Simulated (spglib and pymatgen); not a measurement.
Space group P6₃/mmc (No. 194); a = b = 4.8998 Å, c = 5.9357 Å, α = β = 90.00°, γ = 120.00°

| atom | site | symmetry | x | y | z |
|---|---|---|---|---|---|
| Zr | 2a | -3m. | 0.0000 | 0.0000 | 0.0000 |
| Zr | 2d | -6m2 | 0.6667 | 0.3333 | 0.2500 |
| Al | 2c | -6m2 | 0.3333 | 0.6667 | 0.2500 |

Problem. Do the factor-group analysis of the Γ-point phonons.

Solution. Point group 6/mmm, 6 atoms in the primitive cell, 18 modes. Γ = 2B1g + 2E2g + 3A2u + B2u + 3E1u + E2u. Acoustic: A2u + E1u. IR active: 2A2u + 2E1u. Raman active: 2E2g. Silent: 2B1g + B2u + E2u. (Labels as in phonopy's character tables, standard setting.)

Problem. Can this crystal be polar, piezoelectric or chiral, and how many independent tensor components has it?

Solution. 
* **Point group**: 6/mmm
* **Centre of inversion**: yes
* **Chiral (Sohncke) group**: no
* **Spontaneous polarisation**: forbidden
* **Dielectric tensor**: 2 independent; non-zero ε11, ε22, ε33
* **Piezoelectric tensor**: all zero
* **Elastic tensor**: 5 independent; non-zero C11, C12, C13, C22, C23, C33, C44, C55, C66

(Cartesian frame: a along x, b in the xy plane; Voigt indices.)

The structure is the DFT-relaxed one (GGA, GGA+U or r2SCAN) of Materials Project entry mp-2557. By spglib and pymatgen, symprec 0.01 Å.
